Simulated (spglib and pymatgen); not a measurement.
```cif
data_C2As2Co2Na4O14
_chemical_formula_sum 'Na4 Co2 As2 C2 O14'
_space_group_name_H-M_alt 'P21/m'
_space_group_IT_number 11
_space_group_name_Hall '-P 2yb'
_cell_length_a 5.36724
_cell_length_b 6.60088
_cell_length_c 9.12897
_cell_angle_alpha 90.000
_cell_angle_beta 92.815
_cell_angle_gamma 90.000
loop_
_atom_site_label
_atom_site_type_symbol
_atom_site_symmetry_multiplicity
_atom_site_Wyckoff_symbol
_atom_site_fract_x
_atom_site_fract_y
_atom_site_fract_z
_atom_site_occupancy
Na1 Na 4 f 0.23110 0.00020 0.77390 1
Co1 Co 2 e 0.21430 0.75000 0.34420 1
As1 As 2 e 0.29540 0.25000 0.43090 1
C1 C 2 e 0.27860 0.75000 0.07780 1
O1 O 2 e 0.71410 0.25000 0.05900 1
O2 O 2 e 0.06450 0.75000 0.14410 1
O3 O 2 e 0.47140 0.75000 0.16980 1
O4 O 4 f 0.20870 0.04650 0.32150 1
O5 O 2 e 0.15220 0.25000 0.59390 1
O6 O 2 e 0.62000 0.25000 0.45940 1
```

Problem. List the strongest reflections for Cu Kα radiation (λ = 1.54184 Å).

Solution. Simulated powder pattern, Cu Kα, λ = 1.54184 Å (kinematic, ideal powder, no thermal factors, no anomalous dispersion; the 30 strongest lines at most, above 1 %, up to 2θ = 90°):

| 2θ (°) | d (Å) | I/Imax (%) | hkl |
|---|---|---|---|
| 9.70 | 9.118 | 100 | (001) |
| 16.58 | 5.347 | 14 | (011) |
| 18.79 | 4.724 | 12 | (-1 0 1) |
| 19.62 | 4.525 | 6.2 | (101) |
| 23.15 | 3.841 | 6.1 | (-1 1 1) |
| 23.84 | 3.732 | 25 | (111) |
| 25.01 | 3.560 | 33 | (-1 0 2) |
| 26.28 | 3.392 | 8.8 | (102) |
| 27.02 | 3.300 | 26 | (020) |
| 28.77 | 3.103 | 12 | (021) |
| 29.61 | 3.017 | 11 | (112) |
| 33.11 | 2.705 | 16 | (-1 2 1) |
| 33.16 | 2.701 | 10 | (-1 0 3) |
| 33.43 | 2.680 | 23 | (200) |
| 33.52 | 2.673 | 16 | (022) |
| 33.61 | 2.667 | 8.5 | (121) |
| 34.41 | 2.606 | 5.3 | (-2 0 1) |
| 37.30 | 2.411 | 9.9 | (113) |
| 41.93 | 2.155 | 4.3 | (014) |
| 48.54 | 1.876 | 5.1 | (024) |
| 48.80 | 1.866 | 7.3 | (222) |
| 49.37 | 1.846 | 4.7 | (132) |
| 52.03 | 1.758 | 8.4 | (015) |
| 54.20 | 1.692 | 7.8 | (-3 0 2) |
| 54.74 | 1.677 | 4.8 | (133) |
| 55.70 | 1.650 | 9.6 | (040) |
| 55.98 | 1.643 | 4.4 | (214) |
| 63.24 | 1.470 | 4.9 | (313) |
| 66.54 | 1.405 | 4.4 | (240) |
| 66.61 | 1.404 | 4.5 | (035) |

Coordinates from mp-772664 of the Materials Project (computed, not measured). Worked out with spglib and pymatgen to 0.01 Å.
